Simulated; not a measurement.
## Moving the knobs of a GW run on BaSrCeTiO6 (F-43m)

Aim: change settings of a G0W0 run on BaSrCeTiO6 (F-43m) and see what moves.

Calculated with an electronic-structure code; G0W0 on PBE, plane waves, PAW; PAW set soft_1.

In doubt: one-shot GW on d or f shells is unsure, so the values of those runs are not to be relied on.

### 1. The structure

The structure is cubic, space group F-43m (No. 216). The conventional cell has a = 8.429 Å, b = 8.429 Å, c = 8.429 Å, α = 90.00°, β = 90.00°, γ = 90.00°. Ba has 12 O at 2.98 Å nearest. Nearest to Sr lie 12 O at 2.98 Å. Ce has 6 O at 2.23 Å nearest. Ti has 6 O at 1.99 Å nearest. Nearest to O lie 1 Ti at 1.99 Å and 1 Ce at 2.23 Å and 2 Sr at 2.98 Å and 2 Ba at 2.98 Å. Farther neighbours and most contacts between anions are not listed.

The cell and positions are those that the Materials Project relaxed with its own functionals (PBE, PBE+U or r2SCAN), kept fixed. Spin-orbit coupling is left out unless a step names it.

### 2. The base run: 2×2×2 mesh, 381 empty bands, screening to 108 eV, PAW set soft_1 files

Now the one-shot GW correction: screening in the RPA, then the self-energy of the levels asked for. This step takes PAW set soft_1 files.

The input, input.yaml:

```yaml
crystal:
  lattice:
    - [0.0, 4.21455914, 4.21455914]
    - [4.21455914, 0.0, 4.21455914]
    - [4.21455914, 4.21455914, 0.0]
  atoms:
    - { symbol: Ba, position: [0.25, 0.25, 0.25] }
    - { symbol: Sr, position: [0.75, 0.75, 0.75] }
    - { symbol: Ce, position: [0.0, 0.0, 0.0] }
    - { symbol: Ti, position: [0.5, 0.5, 0.5] }
    - { symbol: O, position: [0.73552437, 0.26447563, 0.26447563] }
    - { symbol: O, position: [0.26447563, 0.73552437, 0.73552437] }
    - { symbol: O, position: [0.73552437, 0.73552437, 0.26447563] }
    - { symbol: O, position: [0.26447563, 0.26447563, 0.73552437] }
    - { symbol: O, position: [0.26447563, 0.73552437, 0.26447563] }
    - { symbol: O, position: [0.73552437, 0.26447563, 0.73552437] }
kpoints:
  mp_grid: { grid: [2, 2, 2] }
hamiltonian:
  xc: pbe
  pseudopotentials: { kind: paw, paw: { folder: soft_1 } }
scf:
  occupations: { method: fixed }
gw:
  n_empty_bands: 381
  ecut_chi: 108
  qp_bands: [v3, c3]
  qp_kpoints: band_edges
  screening: { model: contour_deformation }
```

The run is started by

```sh
$ dft run input.yaml --threads 2 --pin off --max-ram 92160MiB --backend cuda --events-out ev --progress --plain --runs-dir out --devices 1 --max-vram 13GiB
```

Numbers of over 12 decimals in the logs are rounded to 6 here.

Output:

```text
GPUs: using 1 of 1 available (devices: 1).
Engine: dft, x86_64-unknown-linux-gnu
Pseudopotentials: kind: paw
Pseudopotential: Ba, paw, valence charge 10, recommended cutoff 420 eV (normal), soft_1/Ba.paw
Pseudopotential: Sr, paw, valence charge 10, recommended cutoff 420 eV (normal), soft_1/Sr.paw
Pseudopotential: Ce, paw, valence charge 12, recommended cutoff 420 eV (normal), soft_1/Ce.paw
Pseudopotential: Ti, paw, valence charge 12, recommended cutoff 420 eV (normal), soft_1/Ti.paw
Pseudopotential: O, paw, valence charge 6, recommended cutoff 420 eV (normal), soft_1/O.paw
Functional definition: PBE
  parameter kappa = 0.804
  parameter beta = 0.066725
  exchange = pbe_x(kappa = kappa, mu = beta*pi^2/3)
  correlation = pbe_c(beta = beta)
device memory: the entry about to start is reckoned to put 1.9 GiB on a device that reports 43.7 GiB free (of which the cap on the GPU budget leaves the run 13.0 GiB)
GPU FFT provider: cuFFT
GPU libraries: cuBLAS 13.8.2, cuFFT 12.4.0, cuSOLVER 12.3.4
Crystal: 10 atoms, lattice volume = 149.722 Å³
Basis set: ecut = 420 eV, 2891 PW (Γ)
Bands: 50, of which v1, the nominal top of the filled ones, is band 40 counted from 1 (39 counted from 0)
Symmetry: 24 space group operations
Space group: F-43m (ITA 216), of the structure as read, at distance tolerance 5.3e-5 Å
k-points: 3 of 8
Non-local potential: Ba, projectors of the file, l = 0: 3, l = 1: 2, l = 2: 2, l = 3: 2
Non-local potential: Sr, projectors of the file, l = 0: 3, l = 1: 2, l = 2: 2
Non-local potential: Ce, projectors of the file, l = 0: 3, l = 1: 2, l = 2: 2, l = 3: 3
Non-local potential: Ti, projectors of the file, l = 0: 3, l = 1: 2, l = 2: 3, l = 3: 1
Non-local potential: O, projectors of the file, l = 0: 2, l = 1: 2, l = 2: 1
PAW form: soft (Blöchl's): semilocal exchange-correlation on the pseudo side does not see the compensation charge
PAW one-centre angular grid: Ba, 194 points (default); XC on 64 Gauss nodes
PAW one-centre angular grid: Sr, 110 points (default); XC on 64 Gauss nodes
PAW one-centre angular grid: Ce, 590 points (default); XC on 64 Gauss nodes
PAW one-centre angular grid: Ti, 590 points (default); XC on 64 Gauss nodes
PAW one-centre angular grid: O, 110 points (default); XC on 64 Gauss nodes
Initial density: superposition of atomic densities (chi_scale 0.1, normalization cell, long waves kept (reshape's long-wave potential 0.01 eV rms))
Initial wavefunctions: pseudopotential atomic-orbital guess
GPU buffer pool allocated for 64000 grid points (all kernels)
GPU transforms: local potential and band sums: pruned to the plane-wave sphere, on 40×40×40
Functional: x = pbe(κ = 0.804, μ = 0.219515), c = pbe(β = 0.066725)
[...]
E sigma→0 (E₀):  -21989.959042 eV
Fermi energy:    8.979915 eV
--- Per-component energies (eV) ---
  E_band       = -272.784578
  E_kinetic    = 1922.360942
  E_local      = -4436.533727  (includes V_loc(G=0)·N_el)
  E_nonlocal   = 794.253170
  E_hartree    = 1599.181946
  E_xc         = -1072.600574
  E_vxc        = -1157.935492  (∫ρ·V_xc dr)
  E_paw        = -15473.290646  (= ΣΔE_a)
  E_vpaw       = -593.302641  (= ΣTr[D̂ρ^β])
  E_aug_tail   = 0.004475  (compensation charges beyond the density's cutoff)
  E_ewald      = -5323.334629
  E_smearing   = -0.000000  (= −TS)
  E_closure    = 0.000000  (closes the sum)
  Σ components = -21989.959042   (vs F -21989.959042, Δ=0.00e0)
--- Band table (eV) ---
  k-point 0: bands = [... 36 lower, 8.4465, 8.9799, 8.9799, 8.9799, 11.1753, 11.5070, 11.5070, 11.5070, ... 6 higher]
  k-point 1: bands = [... 36 lower, 8.3585, 8.3982, 8.3982, 8.4292, 11.1782, 11.2895, 11.2895, 11.5664, ... 6 higher]
  k-point 2: bands = [... 36 lower, 8.6721, 8.6721, 8.6987, 8.9239, 11.1800, 11.4699, 11.4699, 11.5053, ... 6 higher]
--- G₀W₀: contour deformation, 6 samples at zero and on the imaginary axis and 1 off it, 8 q-points, 381 empty bands' worth ---
  eigenvalues of the whole cell's RPA ε∞ on this k-mesh (on a slab, of 1 + 4πα/V) = 5.7970, 5.7970, 5.7970; static W/v taken at q = 0 is 0.172504
  gw.qp_kpoints: band_edges: 3 of 3 stored k-points solved, in 1 pass; an edge of the gap read off the rows below is read off those points alone
  `?` marks the rows in doubt; gw_qp.tsv's column doubts and the gw_qp event give each row's grounds
    ik  band        ε_KS         Σx   Σc(E_QP)       V_xc       Z   E_QP_lin       E_QP  E_QP is
     0    38      8.9799   -25.5184     4.7877   -20.4632  0.7108     8.7109     8.7125  root
     0    39      8.9799   -25.5184     4.7877   -20.4632  0.7108     8.7109     8.7125  root
     0    40      8.9799   -25.5184     4.7877   -20.4632  0.7108     8.7109     8.7125  root
     0    41     11.1753   -22.3863   -12.7725   -37.2097  0.5772    13.6477    13.2262  root ?
     0    42     11.5070   -23.4687   -12.1088   -37.6119  0.5760    13.9416    13.5415  root ?
     0    43     11.5070   -23.4687   -12.1088   -37.6119  0.5760    13.9416    13.5415  root ?
     1    38      8.3982   -24.7461     4.4805   -19.9915  0.7070     8.1223     8.1241  root
     1    39      8.3982   -24.7461     4.4805   -19.9915  0.7070     8.1223     8.1241  root
     1    40      8.4292   -25.0256     4.4910   -20.2986  0.7030     8.1918     8.1931  root
     1    41     11.1782   -22.3904   -12.7666   -37.2071  0.5772    13.6501    13.2282  root ?
     1    42     11.2895   -21.9559   -11.3758   -35.3921  0.6011    13.6974    13.3499  root ?
     1    43     11.2895   -21.9559   -11.3758   -35.3921  0.6011    13.6974    13.3499  root ?
     2    38      8.6721   -26.4581     4.0453   -22.3580  0.7147     8.6173     8.6173  root
     2    39      8.6987   -26.2933     4.1966   -21.9706  0.7197     8.5722     8.5726  root
     2    40      8.9239   -25.3289     4.7525   -20.2999  0.7110     8.6458     8.6475  root
     2    41     11.1800   -22.4023   -12.7749   -37.2268  0.5770    13.6525    13.2296  root ?
     2    42     11.4699   -23.4235   -12.1571   -37.6319  0.5777    13.9255    13.5211  root ?
     2    43     11.4699   -23.4235   -12.1571   -37.6319  0.5777    13.9255    13.5211  root ?
[key lines of the parts left out:]
SCF converged after 12 iterations
Free energy (F): -21989.959042 eV
```

The job ended after 11 s (1 × NVIDIA H100 80GB HBM3 (shared by 6 runs) with 2 threads of AMD EPYC 7R13 (Zen 3), shared host; peak memory 1.3 GiB; 10 s of CPU time).

Numbers from this step:

```
bands summed                                 : 421
RPA ε∞ on this mesh (eigenvalues)            : 5.797, 5.797, 5.797
plane waves in the screening matrix          : 387
q-points in the mesh                         : 8
G0W0 gap on the mesh                         : 4.514 eV
k of the valence top                         : 0, 0, 0
k of the conduction bottom                   : 0, 0, 0
starting gap on the mesh                     : 2.195 eV
Z at the valence top                         : 0.7108
Z at the conduction bottom                   : 0.5772
least direct G0W0 gap on the computed points : 4.514 eV
```

The gap on the mesh goes from 2.20 eV to 4.51 eV, a correction of +2.32 eV. The program marks an edge row as in doubt. Between the two edge states, bare exchange in place of the xc potential would open the gap by 19.88 eV, and correlation takes back 17.56 eV.

### 3. Variant: wider window of levels

input.yaml, as its differences from that of step 2:

```diff
@@ -24,6 +24,6 @@
 gw:
-  n_empty_bands: 381
-  ecut_chi: 108
-  qp_bands: [v3, c3]
-  qp_kpoints: band_edges
+  n_empty_bands: 339
+  ecut_chi: 100
+  qp_bands: [v8, c4]
+  qp_kpoints: [[0, 0, 0]]
   screening: { model: contour_deformation }
```

Output:

```text
GPUs: using 1 of 1 available (devices: 1).
[...]
GPU FFT provider: cuFFT
GPU libraries: cuBLAS 13.8.2, cuFFT 12.4.0, cuSOLVER 12.3.4
Crystal: 10 atoms, lattice volume = 149.722 Å³
Basis set: ecut = 420 eV, 2891 PW (Γ)
Bands: 50, of which v1, the nominal top of the filled ones, is band 40 counted from 1 (39 counted from 0)
Symmetry: 24 space group operations
[...]
k-points: 3 of 8
[...]
GPU buffer pool allocated for 64000 grid points (all kernels)
[...]
SCF iter   1: F=—  HF=-21992.208555 eV  |F-HF|=—  |Δ(HF+E_count)|=         —  Δρ=9.67e-2  dr2=2.80e1  ethr=3.10e-3  ⟨swp⟩=4.0  Hψ=481  notcnv=0  defer=12
[...]
SCF iter  12: F=-21989.959042 eV  HF=-21989.959042 eV  |F-HF|=2.40e-8  |Δ(HF+E_count)|=   2.80e-8  Δρ=4.19e-6  dr2=3.33e-8  ethr=1.25e-10  ⟨swp⟩=11.3  Hψ=582  notcnv=0
SCF 1 converged in 12 iterations: F = -21989.959042 eV  dr2 = 3.33e-8
[...]
NSCF: frozen V_eff on 3 k-points
[...]
G₀W₀ screening: q 1/3
[... further progress lines ...]
[...]
SCF converged after 12 iterations
Free energy (F): -21989.959042 eV
[...]
Internal energy: -21989.959042 eV  (E = F + TS)
E sigma→0 (E₀):  -21989.959042 eV
Fermi energy:    8.979915 eV
[...]
--- Band table (eV) ---
  k-point 0: bands = [... 36 lower, 8.4465, 8.9799, 8.9799, 8.9799, 11.1753, 11.5070, 11.5070, 11.5070, ... 6 higher]
  k-point 1: bands = [... 36 lower, 8.3585, 8.3982, 8.3982, 8.4292, 11.1782, 11.2895, 11.2895, 11.5664, ... 6 higher]
  k-point 2: bands = [... 36 lower, 8.6721, 8.6721, 8.6987, 8.9239, 11.1800, 11.4699, 11.4699, 11.5053, ... 6 higher]
[...]
bands read: the sum over 379 bands ends inside a degenerate multiplet in 2 slots, whose members it reads at an even weight; the widest, k=0: bands 379 to 381 (counted from 1) at 1/3 each
[...]
0    33      7.9007   -24.6179     4.6973   -19.6688  0.6957     7.6471     7.6489  root
     0    34      7.9007   -24.6179     4.6973   -19.6688  0.6957     7.6471     7.6489  root
     0    35      8.4465   -26.8501     3.8118   -23.1742  0.7069     8.5821     8.5825  root
     0    36      8.4465   -26.8501     3.8118   -23.1742  0.7069     8.5821     8.5825  root
     0    37      8.4465   -26.8501     3.8118   -23.1742  0.7069     8.5821     8.5825  root
     0    38      8.9799   -25.5184     4.8254   -20.4632  0.7117     8.7489     8.7501  root
     0    39      8.9799   -25.5184     4.8254   -20.4632  0.7117     8.7489     8.7501  root
     0    40      8.9799   -25.5184     4.8254   -20.4632  0.7117     8.7489     8.7501  root
     0    41     11.1753   -22.3863   -12.7437   -37.2097  0.5788    13.7069    13.2551  root ?
     0    42     11.5070   -23.4687   -12.0675   -37.6119  0.5779    14.0072    13.5828  root ?
     0    43     11.5070   -23.4687   -12.0675   -37.6119  0.5779    14.0072    13.5828  root ?
     0    44     11.5070   -23.4687   -12.0675   -37.6119  0.5779    14.0072    13.5828  root ?
```

Elapsed: 15 s, on 1 × NVIDIA H100 80GB HBM3 (shared by 6 runs) with 2 threads; peak memory 1.2 GiB; 7 s of CPU time.

Absolute levels on the run's own zero. QP, by row:

| k index | band | KS (eV) | Sigma_x (eV) | Sigma_c (eV) | Vxc (eV) | Z | QP linearised (eV) | QP (eV) | source | doubts |
| --- | --- | --- | --- | --- | --- | --- | --- | --- | --- | --- |
| 0 | 33 | 7.901 | -24.62 | 4.697 | -19.67 | 0.6957 | 7.647 | 7.649 | root |  |
| 0 | 34 | 7.901 | -24.62 | 4.697 | -19.67 | 0.6957 | 7.647 | 7.649 | root |  |
| 0 | 35 | 8.447 | -26.85 | 3.812 | -23.17 | 0.7069 | 8.582 | 8.582 | root |  |
| 0 | 36 | 8.447 | -26.85 | 3.812 | -23.17 | 0.7069 | 8.582 | 8.582 | root |  |
| 0 | 37 | 8.447 | -26.85 | 3.812 | -23.17 | 0.7069 | 8.582 | 8.582 | root |  |
| 0 | 38 | 8.98 | -25.52 | 4.825 | -20.46 | 0.7117 | 8.749 | 8.75 | root |  |
| 0 | 39 | 8.98 | -25.52 | 4.825 | -20.46 | 0.7117 | 8.749 | 8.75 | root |  |
| 0 | 40 | 8.98 | -25.52 | 4.825 | -20.46 | 0.7117 | 8.749 | 8.75 | root |  |
| 0 | 41 | 11.18 | -22.39 | -12.74 | -37.21 | 0.5788 | 13.71 | 13.26 | root | z_under_floor,energies_apart |
| 0 | 42 | 11.51 | -23.47 | -12.07 | -37.61 | 0.5779 | 14.01 | 13.58 | root | z_under_floor,energies_apart |
| 0 | 43 | 11.51 | -23.47 | -12.07 | -37.61 | 0.5779 | 14.01 | 13.58 | root | z_under_floor,energies_apart |
| 0 | 44 | 11.51 | -23.47 | -12.07 | -37.61 | 0.5779 | 14.01 | 13.58 | root | z_under_floor,energies_apart |

Against the base:

| setting | base | variant |
| --- | --- | --- |
| empty bands | 381 | 339 |
| screening cutoff (eV) | 108 | 100 |
| levels asked | v3 to c3 | v8 to c4 |
| points asked | band edges | [[0, 0, 0]] |

### 4. Variant: guard bands

input.yaml, as its differences from that of step 3:

```diff
@@ -24,6 +24,7 @@
 gw:
-  n_empty_bands: 339
-  ecut_chi: 100
-  qp_bands: [v8, c4]
-  qp_kpoints: [[0, 0, 0]]
+  n_empty_bands: 243
+  ecut_chi: 80
+  qp_bands: [v3, c3]
+  qp_kpoints: band_edges
   screening: { model: contour_deformation }
+  n_guard_bands: 12
```

Output:

```text
GPUs: using 1 of 1 available (devices: 1).
[...]
GPU FFT provider: cuFFT
GPU libraries: cuBLAS 13.8.2, cuFFT 12.4.0, cuSOLVER 12.3.4
Crystal: 10 atoms, lattice volume = 149.722 Å³
Basis set: ecut = 420 eV, 2891 PW (Γ)
Bands: 50, of which v1, the nominal top of the filled ones, is band 40 counted from 1 (39 counted from 0)
Symmetry: 24 space group operations
[...]
k-points: 3 of 8
[...]
GPU buffer pool allocated for 64000 grid points (all kernels)
[...]
SCF iter   1: F=—  HF=-21992.208555 eV  |F-HF|=—  |Δ(HF+E_count)|=         —  Δρ=9.67e-2  dr2=2.80e1  ethr=3.10e-3  ⟨swp⟩=4.0  Hψ=481  notcnv=0  defer=12
[...]
SCF iter  12: F=-21989.959042 eV  HF=-21989.959042 eV  |F-HF|=2.40e-8  |Δ(HF+E_count)|=   2.80e-8  Δρ=4.19e-6  dr2=3.33e-8  ethr=1.25e-10  ⟨swp⟩=11.3  Hψ=582  notcnv=0
SCF 1 converged in 12 iterations: F = -21989.959042 eV  dr2 = 3.33e-8
[...]
G₀W₀ screening: q 1/3
[... further progress lines ...]
[...]
SCF converged after 12 iterations
Free energy (F): -21989.959042 eV
[...]
Internal energy: -21989.959042 eV  (E = F + TS)
E sigma→0 (E₀):  -21989.959042 eV
Fermi energy:    8.979915 eV
[...]
--- Band table (eV) ---
  k-point 0: bands = [... 36 lower, 8.4465, 8.9799, 8.9799, 8.9799, 11.1753, 11.5070, 11.5070, 11.5070, ... 6 higher]
  k-point 1: bands = [... 36 lower, 8.3585, 8.3982, 8.3982, 8.4292, 11.1782, 11.2895, 11.2895, 11.5664, ... 6 higher]
  k-point 2: bands = [... 36 lower, 8.6721, 8.6721, 8.6987, 8.9239, 11.1800, 11.4699, 11.4699, 11.5053, ... 6 higher]
[...]
0    38      8.9799   -25.5184     4.9218   -20.4632  0.7144     8.8461     8.8465  root
     0    39      8.9799   -25.5184     4.9218   -20.4632  0.7144     8.8461     8.8465  root
     0    40      8.9799   -25.5184     4.9218   -20.4632  0.7144     8.8461     8.8465  root
     0    41     11.1753   -22.3863   -12.4752   -37.2097  0.5832    13.9127    13.5235  root ?
     0    42     11.5070   -23.4687   -11.8142   -37.6119  0.5826    14.2194    13.8359  root ?
     0    43     11.5070   -23.4687   -11.8142   -37.6119  0.5826    14.2194    13.8359  root ?
     1    38      8.3982   -24.7461     4.6117   -19.9915  0.7105     8.2548     8.2553  root
     1    39      8.3982   -24.7461     4.6117   -19.9915  0.7105     8.2548     8.2553  root
     1    40      8.4292   -25.0256     4.6215   -20.2986  0.7065     8.3234     8.3237  root
     1    41     11.1782   -22.3904   -12.4684   -37.2071  0.5832    13.9152    13.5265  root ?
     1    42     11.2895   -21.9559   -11.1524   -35.3921  0.6071    13.9672    13.5733  root ?
     1    43     11.2895   -21.9559   -11.1524   -35.3921  0.6071    13.9672    13.5733  root ?
     2    38      8.6721   -26.4581     4.2099   -22.3580  0.7182     8.7817     8.7819  root
     2    39      8.6987   -26.2933     4.3598   -21.9706  0.7232     8.7358     8.7358  root
     2    40      8.9239   -25.3289     4.8849   -20.2999  0.7146     8.7794     8.7798  root
     2    41     11.1800   -22.4023   -12.4756   -37.2268  0.5830    13.9178    13.5290  root ?
     2    42     11.4699   -23.4235   -11.8690   -37.6319  0.5842    14.2041    13.8093  root ?
     2    43     11.4699   -23.4235   -11.8690   -37.6319  0.5842    14.2041    13.8093  root ?
```

Wall time 7.3 s (1 × NVIDIA H100 80GB HBM3 (shared by 6 runs) with 2 threads); peak memory 1.2 GiB; 6.6 s of CPU time.

The G0W0 gap on the mesh is 4.677 eV.

Against the base:

| setting | base | variant |
| --- | --- | --- |
| empty bands | 381 | 243 |
| screening cutoff (eV) | 108 | 80 |
| n guard bands | - | 12 |

| quantity | variant | base |
| --- | --- | --- |
| starting gap on the mesh | 2.195 | 2.195 |
| G0W0 gap on the mesh | 4.677 | 4.514 |
| least direct G0W0 gap on the computed points | 4.677 | 4.514 |
| Z at the valence top | 0.714 | 0.711 |
| Z at the conduction bottom | 0.583 | 0.577 |

### 5. Results

```
base                   : 4.51 eV, 11 s
wider window of levels : direct gap at the listed points 4.51 eV, 15 s
guard bands            : 4.68 eV, 7.3 s
```

**Reading.** Wider window of levels: only the listed points were computed; the least direct gap there is 4.51 eV, with empty bands, screening cutoff, levels asked and points asked changed against the base. Guard bands: the gap moves by +0.16 eV. The variant differs from the base in empty bands, screening cutoff and n guard bands together, so the change can't be laid to one of them. All runs here use a coarse mesh and modest cutoffs; they test settings and are not final values. The 2×2×2 mesh is coarse for this cell (its supercell is 12 Å along the shortest edge). The RPA ε∞ on it, from the PBE start, is 5.80; such meshes misread the long-range screening, most where the gap is narrow. Empty 4f levels lie among the conduction bands. Their place in the start is unsure; it enters the screening, and the edge itself where they lie low. The runs have no spin polarisation. For a closed low-spin shell that is the natural state; where a d or f shell is open it is a constraint, and the gap is then not the crystal's own. The compound holds f electrons or empty f levels, where one-shot G0W0 is unsure. The many-body steps are scalar-relativistic: spin-orbit coupling is not in them. The program marks a band-edge row as in doubt, so the gap is less sure than its digits.

[Paths, hosts, dates, memory and timing lines, banners, echoed tables and standing remarks are left out of the program output.]

[Logs are printed without paths, hosts, clocks, repeated set-up lines and the standing remarks that a program may print on its own settings, such as how far it seeks lower states.]

[Runs of the session that timed out or met a known fault of the program may be left out.]

[Cells called generated may have been cut or substituted from an entry of the Crystallography Open Database or the Materials Project.]

[Hosts, paths, dates, database ids (printed as entryN), source tags and the programs' standing remarks are cut or masked in the printed files.]
